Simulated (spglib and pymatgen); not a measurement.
K(Zr3Te4)4: a form to analyse

This cell was written in a non-standard basis with a shifted origin.

```yaml
crystal:
  lattice:
    - [3.44506, 11.22457, 1.41768]
    - [-8.07352, -3.87867, 6.60402]
    - [-3.19142, -3.33822, 12.88695]
  atoms:
    - { symbol: K, position: [0.51067, 0.69982, 0.40212] }
    - { symbol: Te, position: [0.16577, 0.86042, 0.94962] }
    - { symbol: Te, position: [0.45797, 0.20272, 0.55442] }
    - { symbol: Te, position: [0.21907, 0.98282, 0.17242] }
    - { symbol: Te, position: [0.21787, 0.48092, 0.67412] }
    - { symbol: Te, position: [0.85647, 0.03962, 0.35522] }
    - { symbol: Te, position: [0.45767, 0.70382, 0.05322] }
    - { symbol: Te, position: [0.16487, 0.36002, 0.44902] }
    - { symbol: Te, position: [0.84347, 0.40692, 0.36092] }
    - { symbol: Te, position: [0.56367, 0.69582, 0.75102] }
    - { symbol: Te, position: [0.80347, 0.91872, 0.13012] }
    - { symbol: Te, position: [0.17787, 0.99272, 0.44332] }
    - { symbol: Te, position: [0.85557, 0.53922, 0.85462] }
    - { symbol: Te, position: [0.17697, 0.49132, 0.94322] }
    - { symbol: Te, position: [0.80227, 0.41682, 0.63182] }
    - { symbol: Te, position: [0.56337, 0.19692, 0.24982] }
    - { symbol: Te, position: [0.84437, 0.90832, 0.86102] }
    - { symbol: Zr, position: [0.14507, 0.89902, 0.71082] }
    - { symbol: Zr, position: [0.87627, 0.50062, 0.09342] }
    - { symbol: Zr, position: [0.14607, 0.40202, 0.20772] }
    - { symbol: Zr, position: [0.00257, 0.44952, 0.77952] }
    - { symbol: Zr, position: [0.87527, 0.99762, 0.59652] }
    - { symbol: Zr, position: [0.01837, 0.45322, 0.52222] }
    - { symbol: Zr, position: [0.63667, 0.52192, 0.21382] }
    - { symbol: Zr, position: [0.01877, 0.95012, 0.02472] }
    - { symbol: Zr, position: [0.63787, 0.02222, 0.71462] }
    - { symbol: Zr, position: [0.38467, 0.87772, 0.59042] }
    - { symbol: Zr, position: [0.38347, 0.37742, 0.08962] }
    - { symbol: Zr, position: [0.00297, 0.94642, 0.28202] }
```

### Question
Determine the space group and list the independent atoms.

### Answer
Triclinic, point group -1, Pearson symbol aP29; the primitive cell holds 29 atoms. Sites, in one of the equivalent choices of origin:

Space group P-1 (No. 2); a = 7.9751 Å, b = 11.1283 Å, c = 11.8209 Å, α = 118.05°, β = 109.70°, γ = 90.01°

```
atom  site  symmetry       x       y       z
----  ----  --------  ------  ------  ------
K       1d        -1  0.5000  0.0000  0.0000
Zr      2i         1  0.1226  0.3648  0.4919
Zr      2i         1  0.6201  0.3658  0.4923
Zr      2i         1  0.6883  0.4922  0.1260
Zr      2i         1  0.1875  0.4923  0.1272
Zr      2i         1  0.1913  0.1265  0.6344
Zr      2i         1  0.6944  0.1276  0.6354
Te      2i         1  0.2703  0.3449  0.2916
Te      2i         1  0.7720  0.3459  0.2928
Te      2i         1  0.1511  0.7081  0.0530
Te      2i         1  0.6523  0.7079  0.0527
Te      2i         1  0.5469  0.0529  0.3458
Te      2i         1  0.0475  0.0530  0.3449
Te      2i         1  0.0411  0.6663  0.3337
Te      2i         1  0.4588  0.3331  0.6672
```

The structure is the DFT-relaxed one (GGA, GGA+U or r2SCAN) of Materials Project entry mp-1224116. Analysis: spglib and pymatgen, 0.01 Å.
